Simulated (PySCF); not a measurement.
Gas-phase reaction: SiF4.NH3 = HSiNH2 + 2 F2

Method: PySCF energies plus ideal-gas RRHO corrections (1 bar). † marks an energy on the PBE0/def2-TZVP geometry and frequencies; other levels use their own. MP2 and CCSD(T) freeze the core. All species are closed-shell singlets. B3LYP is the form with VWN-RPA correlation. Adducts (SiF4.NH3) have no counterpoise correction, and HF, PBE, BLYP, B3LYP and PBE0 lack dispersion. SiF4.NH3, HSiNH2: computed as isolated molecules; such fragments, hydroxides, amides, oligomers or adducts are transient or little studied in the gas. MP2 isn't extrapolated to the basis-set limit; its ΔH°(298 K) is 1781.0 kJ in def2-SVP and 1855.1 kJ in def2-TZVPP. CCSD(T) isn't extrapolated to the basis-set limit. The harmonic model lacks anharmonicity and excited electronic states, which grow with temperature; levels with a mode under 35 cm⁻¹ are left out. Internal rotation in SiF4.NH3, HSiNH2 is treated as a harmonic vibration of one conformer, which makes the entropy rough.

```
level               ΔE electronic, kJ  ΔH°(298 K), kJ  ΔS°(298 K), J/K  ΔG°(2000 K), kJ
------------------  -----------------  --------------  ---------------  ---------------
B3LYP/def2-TZVP†                 1753            1724              309             1133
BLYP/def2-TZVP†                  1667            1638              309             1046
CCSD(T)/def2-SVP†                1721            1692              309             1100
HF/def2-TZVP†                    1895            1866              309             1274
MP2/def2-SVP†                    1810            1781              309             1190
MP2/def2-TZVPP†                  1884            1855              309             1264
PBE/def2-SVP                     1652            1623              304             1042
PBE0/def2-TZVP                   1780            1751              309             1159
LDA/def2-TZVP†                   1819            1790              309             1199
ωB97M-V/def2-TZVP†               1797            1768              309             1177
ωB97X-V/def2-TZVP†               1795            1766              309             1174
```
ΔH° is lowest at PBE/def2-SVP and highest at HF/def2-TZVP†. No reference value is set beside these.
